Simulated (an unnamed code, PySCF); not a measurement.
System: SiBr₃ (charge 0, doublet). It need not be the lowest isomer of its formula. 
Geometry from a B3LYP-D3(BJ)/def2-TZVP (unnamed code) optimisation:
SMILES: Br[Si](Br)Br
```xyz
4

Si     0.0075    -0.0344     0.6428
Br    -1.2014    -1.7323    -0.1648
Br     2.1048    -0.1642    -0.1192
Br    -0.9064     1.9102     0.0268
```
Charge 0, spin multiplicity 2.

Total electronic energies in hartree. Correlated levels leave the core frozen unless marked. Open shells are spin-unrestricted. No spin-orbit coupling. Frozen are the shells of the preceding noble gas and the d and f shells that filled before the atom's block. No relativistic terms. CBS(X,Y): correlation extrapolated as X^-3; Hartree-Fock from the larger set. [CCSD(T)-MP2]/basis is that difference in the basis named.

| level | program | energy (Eh) |
|---|---|---|
| HF-D4/def2-TZVPD | PySCF + dftd4 | -8006.32943 |
| RI-HF/def2-TZVPP | unnamed code | -8006.30579 |
| RI-HF/def2-QZVPPD | unnamed code | -8006.46264 |
| SVWN5/def2-TZVPD | unnamed code | -8000.30497 |
| BLYP/def2-TZVPD | unnamed code | -8012.14993 |
| r2SCAN/def2-TZVPD | unnamed code | -8012.01044 |
| r2SCAN-D4/def2-TZVPD | unnamed code + dftd4 | -8012.01199 |
| PBE0/STO-3G | unnamed code | -7923.47470 |
| PBE0/def2-QZVPP | unnamed code | -8011.23021 |
| BHLYP-D4/def2-TZVPD | unnamed code + dftd4 | -8012.06002 |
| TPSSh-D3(BJ)/def2-TZVPD | PySCF + dftd3 | -8011.84050 |
| r2SCAN0/def2-TZVPD | unnamed code | -8012.00243 |
| LC-wPBE-D4/def2-TZVPD | unnamed code + dftd4 | -8010.91662 |
| LC-wPBE/def2-TZVPD | unnamed code | -8010.90769 |
| wB97X/def2-TZVPD | unnamed code | -8012.15056 |
| RPA@PBE/def2-TZVPP | unnamed code | -8007.20452 |
| MP2/def2-SVPD | unnamed code | -8005.71207 |
| MP2/def2-TZVPPD | unnamed code | -8006.88137 |
| RI-MP2/def2-TZVPPD | unnamed code | -8006.88119 |
| SCS-MP2/def2-SVPD | unnamed code | -8005.69387 |
| CCSD(T)/def2-TZVPP | unnamed code | -8006.94944 |
| RI-MP2/CBS(def2-TZVPPD,def2-QZVPPD)+[CCSD(T)-MP2]/def2-SVPD | unnamed code | -8007.1934 |
| RI-MP2/CBS(def2-TZVPPD,def2-QZVPPD)+[CCSD(T)-MP2]/def2-TZVPPD | unnamed code | -8007.2137 |

Totals of different functionals don't rank their quality; only differences between species are comparable.
